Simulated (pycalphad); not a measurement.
An equivalent pycalphad script:

```python
from pycalphad import Database, equilibrium, calculate, variables as v
import numpy as np
db = Database('COST507.tdb')
comps = ['TI', 'AL', 'VA']
phases = ['AL11TI5', 'AL2TI', 'AL3M_D022', 'ALM_D019', 'ALTI', 'BCC_A2', 'FCC_A1', 'HCP_A3', 'LIQUID']
eq = equilibrium(db, comps, phases, {v.X('AL'): 0.0116, v.T: np.arange(2100, 499, -75), v.P: 101325, v.N: 1}, output=['HM', 'SM'])
```

Computed with pycalphad from the COST 507 light-alloy database (1999), at 1 atm. The database dates from 1999; later assessments differ in places, in temperatures and in the compounds included. Amounts are mole fractions of atoms. Diffusion is slow at the low end, where real alloys seldom reach equilibrium.

Results at three of the temperatures:

```
T = 2025.00 K, P = 101325 Pa, N = 1 mol of atoms
G = -129930 J/mol, H = 72720 J/mol, S = 100.07 J/(mol K)  (SER reference)
chemical potentials (J/mol): Ti -128790, Al -227102
phase             fraction      x(Ti)      x(Al)
LIQUID              1.0000     0.9884     0.0116
```

```
T = 1875.00 K, P = 101325 Pa, N = 1 mol of atoms
G = -115684 J/mol, H = 52103 J/mol, S = 89.49 J/(mol K)  (SER reference)
chemical potentials (J/mol): Ti -114514, Al -215405
phase             fraction      x(Ti)      x(Al)
BCC_A2              1.0000     0.9884     0.0116
```

```
T = 1575.00 K, P = 101325 Pa, N = 1 mol of atoms
G = -89734 J/mol, H = 41714 J/mol, S = 83.46 J/(mol K)  (SER reference)
chemical potentials (J/mol): Ti -88552, Al -190382
phase             fraction      x(Ti)      x(Al)
BCC_A2              1.0000     0.9884     0.0116
```

Changes of the phase set, refined by bisection:

```csv
T (K),phases above,phases below
1945.1,LIQUID,BCC_A2 + LIQUID
1944.5,BCC_A2 + LIQUID,BCC_A2
1173.2,BCC_A2,BCC_A2 + HCP_A3
1166.7,BCC_A2 + HCP_A3,HCP_A3
```

BCC_A2 is bcc; HCP_A3 is hcp.
